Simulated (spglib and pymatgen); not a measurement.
# Rb3Bi: one structure

An unreduced description of a crystal follows.

```
CELL_PARAMETERS angstrom
      4.50836     4.50836     0.00000
      4.50836     4.50836     9.01672
      4.50836     0.00000     4.50836
ATOMIC_POSITIONS crystal
  Bi 0.10108 0.75230 0.54014
  Rb 0.60108 0.25230 0.54014
  Rb 0.35108 0.00230 0.54014
  Rb 0.85108 0.50230 0.54014
```

Problem. Determine the space group and list the independent atoms.

Solution. Cubic, point group m-3m, Pearson symbol cF16; the primitive cell holds 4 atoms. Sites, in one of the equivalent choices of origin:

Space group Fm-3m (No. 225); a = 9.0167 Å, b = 9.0167 Å, c = 9.0167 Å, α = 90.00°, β = 90.00°, γ = 90.00°

| atom | site | symmetry | x | y | z |
|---|---|---|---|---|---|
| Rb | 8c | -43m | 0.2500 | 0.2500 | 0.2500 |
| Rb | 4b | m-3m | 0.5000 | 0.5000 | 0.5000 |
| Bi | 4a | m-3m | 0.0000 | 0.0000 | 0.0000 |

Structure: Materials Project mp-23304, relaxed with DFT. By spglib and pymatgen, symprec 0.01 Å.
